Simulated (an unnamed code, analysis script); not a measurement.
## LaCo2P2: non-collinear orders: cost of one run

unnamed code; unnamed-code DFT on spinors from a typed pattern of moment directions; PBE, PAW set soft_1; PAW set soft_1. The cell holds 10 atoms.

input.yaml

```yaml
crystal:
  lattice:
    - [-3.800378647, 3.800378647, 0.0]
    - [3.800378647, 3.800378647, 0.0]
    - [1.9001893235, -1.9001893235, -5.5070500327]
  atoms:
    - { symbol: La, position: [0.0, 0.0, 0.0] }
    - { symbol: La, position: [0.5, 0.5, 0.0] }
    - { symbol: Co, position: [0.0, 0.25, 0.5], spin: 0.51, spin_axis: [0.57735, 0.57735, 0.57735] }
    - { symbol: Co, position: [0.5, 0.75, 0.5], spin: 0.51, spin_axis: [0.57735, -0.57735, -0.57735] }
    - { symbol: Co, position: [0.5, 0.25, 0.5], spin: 0.51, spin_axis: [-0.57735, 0.57735, -0.57735] }
    - { symbol: Co, position: [0.0, 0.75, 0.5], spin: 0.51, spin_axis: [-0.57735, -0.57735, 0.57735] }
    - { symbol: P, position: [0.64965091, 0.0, 0.29930182] }
    - { symbol: P, position: [0.14965091, 0.5, 0.29930182] }
    - { symbol: P, position: [0.35034909, 0.0, 0.70069818] }
    - { symbol: P, position: [0.85034909, 0.5, 0.70069818] }
kpoints:
  mp_grid: { grid: [8, 7, 8] }
hamiltonian:
  xc: pbe
  pseudopotentials: { kind: paw, paw: { folder: soft_1 } }
scf:
  occupations: { method: fermi_dirac, width: 0.05 }
  max_iter: 120
  convergence: { dr2_threshold: 1.0e-08 }
  lower_state_search: "off"
basis:
  ecutwfc: 420.0
magnetization:
  noncollinear: true
```

Run with:

```console
$ dft run input.yaml --threads 2 --pin off --max-ram 5632MiB --backend cpu --events-out ev --progress --plain --runs-dir out
```

For reference, a run of the same kind (10 atoms, 39 k-points, 71 bands, 3,111 plane waves and two spins; 19 SCF cycles) took 75 s and 0.84 GiB on the same hardware.

**Question.** How long does this run take on 2 threads of Arm Neoverse V1, shared host, and how much memory does it need?

A cutoff of 420 eV is a sphere of radius 10.5 Å⁻¹, so a cell of 159 Å³ holds about V·G³/6π² = 3,109 plane waves. Symmetry cuts the 8×7×8 mesh from 448 to 84 points. The run has 84 k-points, 132 bands, 3,111 plane waves and two-component spinors. Taking the work of a cycle as k-points × spins × bands × plane waves, that is 4 times the reference, or 5 min at the reference's 19 cycles. The run needed 23 SCF cycles, which makes it about 6 min. One copy of the wavefunctions takes 1 GiB at 16 bytes a coefficient, against 0.26 GiB in the reference; grids, projectors and work arrays come on top. Measured: about 9.4 min, with a peak of 2.7 GiB. The run took longer than the estimate, which leaves out the steps that grow as the square of the band count.

[Logs and program files are shortened in this print: banners, set-up blocks, solver, clock and traceback lines can be left out without a mark of their own.]

[Logs are printed without paths, hosts, clocks, repeated set-up lines and the standing remarks that a program may print on its own settings, such as how far it seeks lower states.]

[Hosts, paths, dates, database ids (printed as entryN), source tags and the programs' standing remarks are cut or masked in the printed files.]
